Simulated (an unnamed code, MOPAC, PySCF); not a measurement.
Bond stretch in NaH, singlet.

Levels of theory: RKS-BP86/6-31G* = restricted BP86/6-31G*, spherical d run with PySCF; RKS-B3LYP/LANL2DZ = restricted B3LYP/LANL2DZ, with its core potentials past Ne (PySCF); PM7, restricted, heats of formation (MOPAC); FCI = unnamed code with full CI/aug-cc-pVTZ, frozen core.

Energies relative to the lowest point of each curve near equilibrium, in kcal/mol; the last columns give the difference from FCI:

```csv
R / Å,RKS-BP86/6-31G*,RKS-B3LYP/LANL2DZ,PM7,FCI,RKS-BP86/6-31G* − FCI,RKS-B3LYP/LANL2DZ − FCI,PM7 − FCI
1.41,23.1,28.2,2.0,26.2,-3.1,2.0,-24.2
1.51,12.9,16.3,0.0,14.9,-2.0,1.4,-14.9
1.62,5.9,7.9,1.9,7.0,-1.2,0.9,-5.1
1.68,3.4,4.8,4.3,4.2,-0.9,0.6,0.1
1.74,1.7,2.7,7.5,2.3,-0.6,0.4,5.2
1.81,0.5,1.0,12.0,0.8,-0.3,0.2,11.1
1.89,0.0,0.1,17.8,0.1,-0.1,0.1,17.7
1.94,0.1,0.0,21.8,0.0,0.1,0.0,21.8
1.99,0.4,0.1,25.9,0.2,0.2,0.0,25.7
2.08,1.4,1.0,33.6,1.0,0.4,0.0,32.6
2.23,4.1,3.6,46.7,3.5,0.6,0.1,43.3
2.37,7.3,6.8,58.8,6.5,0.8,0.3,52.2
2.57,12.5,12.2,74.8,11.4,1.1,0.8,63.4
2.86,20.1,20.6,94.7,18.7,1.4,1.8,76.0
3.12,26.6,27.9,109.1,24.9,1.7,3.0,84.2
3.47,34.4,36.8,124.7,31.9,2.5,4.9,92.8
3.79,40.4,43.9,130.1,36.7,3.7,7.2,93.4
4.13,45.7,50.3,134.8,40.2,5.6,10.2,94.6
4.65,51.9,58.1,140.5,42.8,9.1,15.2,97.6
5.13,56.0,63.5,144.7,43.8,12.2,19.7,100.9
5.63,59.0,67.8,148.3,44.2,14.8,23.6,104.2
6.62,62.4,73.2,154.0,44.4,18.0,28.9,109.6
7.55,63.8,76.0,158.0,44.4,19.4,31.5,113.6
```

RKS-BP86/6-31G* is furthest from FCI at 7.55 (19.4 kcal/mol, above); its mean absolute difference over the points is 4.3 kcal/mol.

RKS-B3LYP/LANL2DZ is furthest from FCI at 7.55 (31.5 kcal/mol, above); its mean absolute difference over the points is 6.6 kcal/mol.

PM7 is furthest from FCI at 7.55 (113.6 kcal/mol, above); its mean absolute difference over the points is 55.8 kcal/mol.

The restricted form behind RKS-BP86/6-31G*, RKS-B3LYP/LANL2DZ, PM7 keeps the bonding electrons paired and can't separate into open-shell fragments.
